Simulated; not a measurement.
Input and output of a self-consistent single point for CdF2 (I4mm, 3 atoms in the cell) (unnamed code).

Computed with PBEsol, PAW files made with PBE (plane waves; the unnamed code).

The change in words: lattice scaled by 0.98; kpoints.mp_grid.grid: 8 8 8 → 21 21 21. Reference geometry:
```
CELL_PARAMETERS angstrom
      0.00000     2.68691     2.68691
      2.68691     0.00000     2.68691
      2.68691     2.68691     0.00000
ATOMIC_POSITIONS crystal
  Cd 0.00930 0.00930 0.99070
  F  0.25000 0.25000 0.25000
  F  0.75000 0.75000 0.75000
```

Reference input (self-consistent single point, DFT, PBEsol, plane waves, PAW files made with PBE): basis.ecutwfc = 420 eV; kpoints.mp_grid.grid = 8 8 8; hamiltonian.xc = pbesol; hamiltonian.pseudopotentials = {kind: paw} (the program's default PAW files); scf.occupations.method = fermi_dirac; scf.occupations.width = 0.02 eV. This run's input differs from it in these lines:

Input for the unnamed code:
```diff
@@ -2,9 +2,9 @@
   lattice:
-    - [0.000000, 2.686915, 2.686915]
-    - [2.686915, 0.000000, 2.686915]
-    - [2.686915, 2.686915, 0.000000]
+    - [0.000000, 2.633177, 2.633177]
+    - [2.633177, 0.000000, 2.633177]
+    - [2.633177, 2.633177, 0.000000]
   atoms:
-    - { symbol: Cd, position_ang: [-0.000000, -0.000000, 0.049998] }
-    - { symbol: F, position_ang: [1.343457, 1.343457, 1.343457] }
-    - { symbol: F, position_ang: [4.030373, 4.030373, 4.030373] }
+    - { symbol: Cd, position_ang: [-0.000000, -0.000000, 0.048998] }
+    - { symbol: F, position_ang: [1.316588, 1.316588, 1.316588] }
+    - { symbol: F, position_ang: [3.949765, 3.949765, 3.949765] }
 basis:
@@ -12,3 +12,3 @@
 kpoints:
-  mp_grid: { grid: [8, 8, 8] }
+  mp_grid: { grid: [21, 21, 21] }
 hamiltonian:
```

Output, abridged:

```
SCF iter   1: F=—  HF=-9791.235320 eV  |F-HF|=—  |Δ(HF+E_count)|=         —  Δρ=2.26e-1  dr2=1.59e1  ethr=3.10e-3  ⟨swp⟩=5.0  Hψ=67317  notcnv=0
all-band conjugate gradients solve this SCF's bands
preconditioner: auto → none
SCF iter   2: F=—  HF=-9787.134238 eV  |F-HF|=—  |Δ(HF+E_count)|=    4.10e0  Δρ=1.37e-1  dr2=4.13e0  ethr=3.10e-3  ⟨swp⟩=4.0  Hψ=44490  notcnv=0
   [... lines left out ...]
SCF iter   5: F=—  HF=-9785.867439 eV  |F-HF|=—  |Δ(HF+E_count)|=   3.11e-3  Δρ=5.54e-4  dr2=7.46e-5  ethr=9.57e-6  ⟨swp⟩=2.0  Hψ=29849  notcnv=0
SCF iter   6: F=—  HF=-9785.867470 eV  |F-HF|=—  |Δ(HF+E_count)|=   3.08e-5  Δρ=3.32e-4  dr2=2.91e-5  ethr=2.19e-7  ⟨swp⟩=2.0  Hψ=27703  notcnv=0
SCF iter   7: F=—  HF=-9785.867461 eV  |F-HF|=—  |Δ(HF+E_count)|=   8.50e-6  Δρ=7.24e-5  dr2=1.44e-6  ethr=8.56e-8  ⟨swp⟩=2.4  Hψ=24489  notcnv=0
SCF iter   8: F=-9785.867461 eV  HF=-9785.867461 eV  |F-HF|=1.62e-8  |Δ(HF+E_count)|=   3.57e-7  Δρ=9.02e-6  dr2=2.45e-8  ethr=2.94e-10  ⟨swp⟩=5.1  Hψ=69581  notcnv=0
SCF 1 converged in 8 iterations: F = -9785.867461 eV  dr2 = 2.45e-8
Free energy (F): -9785.867461 eV
Internal energy: -9785.867461 eV  (E = F + TS)
E sigma→0 (E₀):  -9785.867461 eV
Fermi energy:    9.024345 eV
--- Forces (eV/Å), atoms counted from 1 ---
  atom   1  Cd    -0.00000000    -0.00000000    -0.34547649
  atom   2  F     -0.00000000     0.00000000     0.17250003
  atom   3  F      0.00000000    -0.00000000     0.17250003
--- Stress (GPa, compression-positive) ---
        8.647697       0.000000       0.000000
        0.000000       8.647697       0.000000
        0.000000       0.000000       8.490796
  P = ⅓ Tr σ = 8.5954 GPa (85.954 kbar)
  The stress holds the Pulay correction. Without it, at fixed plane waves, as pw.x and ABINIT print it: P = 8.1515 GPa
```

The run converged in 8 iterations. Against the reference run the free energy goes up by 21.1 meV/atom, the pressure goes from 0.76 to 8.60 GPa, the largest force goes from 0.251 to 0.345 eV/Å and the gap on the mesh goes from 2.958 to 3.173 eV.

The starting cell has typed, rounded lattice constants, without a prior relaxation at this level. Its lattice was rescaled by up to half a per cent. One atom was moved a little off its site on purpose. For this run, on top of that: lattice scaled by 0.98. With a pressure of about 9 GPa the cell is away from its equilibrium volume at this level. The unnamed code's pressure includes its estimate of the finite-basis (Pulay) stress.
